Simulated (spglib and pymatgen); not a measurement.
Simulated powder pattern, Fe Kα, λ = 1.93735 Å (kinematic, ideal powder, no thermal factors, no anomalous dispersion; the 14 strongest lines at most, above 1 %, up to 2θ = 90°):

| 2θ (°) | I/Imax (%) |
|---|---|
| 25.88 | 9.8 |
| 36.93 | 100 |
| 42.91 | 35 |
| 45.65 | 5.7 |
| 50.79 | 3.4 |
| 55.58 | 7.9 |
| 62.29 | 37 |
| 68.61 | 5.0 |
| 72.68 | 3.9 |
| 74.67 | 31 |
| 76.65 | 5.9 |
| 78.61 | 6.6 |
| 80.56 | 2.5 |
| 84.43 | 3.3 |

Q: To which candidate does the pattern belong?
(A) V2O3, Ia-3 (No. 206), a = b = c = 9.5741 Å, α = β = γ = 90.00°
(B) Dy2O3, Ia-3 (No. 206), a = b = c = 10.5944 Å, α = β = γ = 90.00°
(C) HfO2, Pbca (No. 61), a = 5.0377 Å, b = 9.9722 Å, c = 5.2024 Å, α = β = γ = 90.00°
(D) V2O5, Pnma (No. 62), a = 9.9843 Å, b = 3.5724 Å, c = 9.9715 Å, α = β = γ = 90.00°

A: B, Dy2O3, Ia-3 (No. 206), a = b = c = 10.5944 Å, α = β = γ = 90.00°

Other candidates: V2O5, DFT-relaxed, Materials Project mp-25288; V2O3, DFT-relaxed, Materials Project mp-21579; HfO2, DFT-relaxed, Materials Project mp-1858.

Coordinates from mp-2345 of the Materials Project (computed, not measured). By spglib and pymatgen, symprec 0.01 Å.
